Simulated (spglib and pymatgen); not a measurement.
Total pair distribution g(r) of the ideal crystal, all pairs weighted alike, broadened by a Gaussian of σ = 0.08 Å:

```csv
r (Å),g(r)
2.5,0.00
2.6,0.10
2.7,1.11
2.8,2.67
2.9,1.44
3.0,0.59
3.1,0.52
3.2,0.48
3.3,1.07
3.4,1.87
3.5,4.49
3.6,5.59
3.7,3.40
3.8,0.78
3.9,0.05
4.0,0.02
4.1,0.17
4.2,0.30
4.3,0.11
4.4,0.01
4.5,0.00
4.6,0.00
4.7,0.04
4.8,0.30
4.9,0.87
5.0,0.93
5.1,1.08
5.2,1.40
5.3,0.97
5.4,0.97
5.5,1.15
5.6,1.13
5.7,1.43
5.8,1.82
5.9,2.03
6.0,2.16
```

**Question.** Pick the candidate that matches the pair distribution.
A. Y6NiBr10, P-1 (No. 2), a = 7.2605 Å, b = 9.0544 Å, c = 9.0805 Å, α = 108.19°, β = 97.09°, γ = 105.59°
B. YAl3Ni2, P6/mmm (No. 191), a = b = 8.9791 Å, c = 4.0367 Å, α = β = 90.00°, γ = 120.00°
C. Y4MgNi, F-43m (No. 216), a = b = c = 13.6892 Å, α = β = γ = 90.00°

**Answer.** C, Y4MgNi, F-43m (No. 216), a = b = c = 13.6892 Å, α = β = γ = 90.00°

Other candidates: YAl3Ni2, DFT-relaxed, Materials Project mp-5063; Y6NiBr10, DFT-relaxed, Materials Project mp-1188648.

The structure is the DFT-relaxed one (GGA, GGA+U or r2SCAN) of Materials Project entry mp-1207825. Worked out with spglib and pymatgen to 0.01 Å.
